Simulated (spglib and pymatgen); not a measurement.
## V$_{5}$SiB$_{2}$ in I4/mcm

```cif
data_B8Si4V20
_chemical_formula_sum 'V20 Si4 B8'
_space_group_name_H-M_alt 'I4/mcm'
_space_group_IT_number 140
_space_group_name_Hall '-I 4 2c'
_cell_length_a 5.76017
_cell_length_b 5.76017
_cell_length_c 10.70650
_cell_angle_alpha 90.000
_cell_angle_beta 90.000
_cell_angle_gamma 90.000
loop_
_atom_site_label
_atom_site_type_symbol
_atom_site_symmetry_multiplicity
_atom_site_Wyckoff_symbol
_atom_site_fract_x
_atom_site_fract_y
_atom_site_fract_z
_atom_site_occupancy
V1 V 16 l 0.33041 0.16959 0.13731 1
V2 V 4 c 0.00000 0.00000 0.00000 1
Si1 Si 4 a 0.00000 0.00000 0.25000 1
B1 B 8 h 0.11514 0.38486 0.00000 1
```

### Question
What layers does a cut along (110) meet, and what is the surface unit cell?

### Answer
Surface mesh 6.727 Å × 6.727 Å, angle 105.5°, area 43.61 Å². The stacking repeats (up to a lateral shift) every 4.073 Å. Layers (atoms within 0.1 Å grouped), per mesh:

| layer | height (Å) | atoms | gap to next (Å) |
|---|---|---|---|
| 1 | 0.00 | B2 V4 | 0.94 |
| 2 | 0.94 | B | 0.44 |
| 3 | 1.38 | V2 | 0.66 |
| 4 | 2.04 | Si2 V2 | 0.66 |
| 5 | 2.69 | V2 | 0.44 |
| 6 | 3.14 | B | 0.94 |

Structure: Materials Project mp-10126, relaxed with DFT. Worked out with spglib and pymatgen to 0.01 Å.
